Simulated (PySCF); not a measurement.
Gas-phase reaction: 4 CH₃ = C₄H₁₀ (n-butane) + H₂

Energies from PySCF, thermal terms from the rigid-rotor harmonic-oscillator model, ideal gas at 1 bar. Table values come from the NASA 1993 polynomials. † marks an energy on the PBE0/def2-TZVP geometry and frequencies. CCSD(T) freezes the core. Open shells (unrestricted): CH₃ (multiplicity 2); the rest are closed-shell singlets. CCSD(T) isn't extrapolated to the basis-set limit.

M06-2X/def2-TZVP† gives ΔH°(298 K) = -719.7 kJ.

What does CCSD(T)/def2-SVP† give, and where does the table lie?

CCSD(T)/def2-SVP†: -701.1 kJ. Table: -713.4 kJ.
